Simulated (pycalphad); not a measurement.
All values are pycalphad results on the COST 507 light-alloy database (1999) (1 atm), not direct measurements. The data set is of 1999 and partly superseded. Amounts are mole fractions of atoms.

### Question
Give the equilibrium state of Mg-0.5392Al-10.6Cu (wt.%) at 790 K.

### Answer
hcp, fraction 0.681, with 0.15 Al, 0.11 Cu wt.%; liquid, fraction 0.319, with 1.2 Al, 29.0 Cu wt.%.

### Question
Give the equilibrium state of Mg-0.5392Al-10.6Cu (wt.%) at 730 K.

### Answer
```
T = 730.00 K, P = 101325 Pa, N = 1 mol of atoms
G = -31054 J/mol, H = 10457 J/mol, S = 56.86 J/(mol K)  (SER reference)
chemical potentials (J/mol): Mg -29692, Al -62777, Cu -57108
phase             fraction      x(Mg)      x(Al)      x(Cu)
HCP_A3              0.8805     0.9990   0.000651    0.00035
CUMG2               0.0956     0.6667       none     0.3333
LAVES_C15           0.0239     0.3363     0.1936     0.4700
```

Database names, with the compositions (at.%) that they take in these runs: CUMG2: Mg 67 Cu 33; LAVES_C15: Cu 45-47 Mg 33 Al 19-22. HCP_A3 is hcp. An entry "none" or "no" means that the model of the phase leaves that element out.
